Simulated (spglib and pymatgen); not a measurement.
## SrNdNiO4: one structure

An unreduced description of a crystal follows.

```
SrNdNiO4
1.0
    4.65535    -4.65987    -1.28078
   10.95423    -1.98522    -6.46703
   -9.27937     6.99032     5.54864
Nd Ni O Sr
1 1 4 1
Direct
  0.44332   0.78778   0.01461
  0.72540   0.42882   0.65565
  0.70376   0.41800   0.14483
  0.05962   0.59593   0.82276
  0.70376   0.91800   0.64483
  0.39752   0.26488   0.49171
  0.00212   0.06718   0.29401
```

Find the space group, the conventional cell and the occupied Wyckoff positions.

Tetragonal, point group 4mm, Pearson symbol tI14; the primitive cell holds 7 atoms. Sites, in one of the equivalent choices of origin:

Space group I4mm (No. 107); a = b = 3.788 Å, c = 12.305 Å, α = β = γ = 90.00°

```tsv
atom	site	symmetry	x	y	z
Sr	2a	4mm	0.0000	0.0000	0.3586
Nd	2a	4mm	0.0000	0.0000	0.6380
Ni	2a	4mm	0.0000	0.0000	0.9970
O	2a	4mm	0.0000	0.0000	0.1609
O	2a	4mm	0.0000	0.0000	0.8299
O	4b	2mm.	0.0000	0.5000	0.0078
```

Coordinates from mp-1217981 of the Materials Project (computed, not measured). Worked out with spglib and pymatgen to 0.01 Å.
